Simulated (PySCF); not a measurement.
Gas-phase reaction: 4 SiOF₂ = SiF₄ + 4 FO + 3 Si

Computed with PySCF (xtb for GFN2) and rigid-rotor harmonic-oscillator thermochemistry at 1 bar. † marks an energy on the PBE0/def2-TZVP geometry and frequencies; other levels use their own. MP2 freezes the core. 6-31G* has spherical d functions here. Open shells (unrestricted): FO (multiplicity 2), Si (multiplicity 3); the rest are closed-shell singlets. GFN2 has no spin-polarisation term. Spin-orbit splitting is ignored; it lowers the true energy and changes the entropy of FO, Si. B3LYP is the form with VWN-RPA correlation. SiOF₂: computed as isolated molecules; such fragments, hydroxides, amides, oligomers or adducts are transient or little studied in the gas. MP2 isn't extrapolated to the basis-set limit.

```csv
level,"ΔH°(298 K), kJ"
B3LYP/6-31G*,…
B3LYP/def2-TZVP†,…
GFN2-xTB,4669
HF/6-31G*,2956
MP2/def2-SVP†,3675
MP2/def2-TZVPP†,4003
PBE/def2-TZVP†,3589
r2SCAN/def2-TZVP†,…
LDA/def2-TZVP†,3925
ωB97X-V/def2-TZVP†,…
```

Task: Fill in the missing entries.

Result: 
- B3LYP/6-31G*, ΔH°(298 K), kJ: 3411
- B3LYP/def2-TZVP†, ΔH°(298 K), kJ: 3628
- r2SCAN/def2-TZVP†, ΔH°(298 K), kJ: 3689
- ωB97X-V/def2-TZVP†, ΔH°(298 K), kJ: 3679
